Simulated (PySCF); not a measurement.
Gas-phase reaction: NbF5 + 5 Cl = NbCl5 + 5 F

Computed with PySCF and rigid-rotor harmonic-oscillator thermochemistry at 1 bar. † marks an energy on the PBE0/def2-TZVP geometry and frequencies; other levels use their own. MP2 and CCSD(T) freeze the core. Open shells (unrestricted): Cl (multiplicity 2), F (multiplicity 2); the rest are closed-shell singlets. Spin-orbit splitting is ignored; it lowers the true energy and changes the entropy of Cl, F. Nb: scalar-relativistic def2 core potential, no spin-orbit coupling. MP2 isn't extrapolated to the basis-set limit. CCSD(T) isn't extrapolated to the basis-set limit. Warning, large T1 diagnostic: NbCl5, NbF5 (CCSD(T)/def2-SVP†).

| level | ΔH°(298 K), kJ |
|---|---|
| CCSD(T)/def2-SVP† | … |
| HF/def2-TZVP† | 567 |
| MP2/def2-TZVPP† | 815 |
| PBE0/def2-QZVP† | 770 |
| PBE0/def2-TZVP | … |
| r2SCAN/def2-TZVP† | 779 |
| ωB97M-V/def2-TZVP† | … |
| ωB97X-V/def2-TZVP† | … |

Complete the blanks.


- CCSD(T)/def2-SVP†, ΔH°(298 K), kJ: 809
- PBE0/def2-TZVP, ΔH°(298 K), kJ: 750
- ωB97M-V/def2-TZVP†, ΔH°(298 K), kJ: 791
- ωB97X-V/def2-TZVP†, ΔH°(298 K), kJ: 819
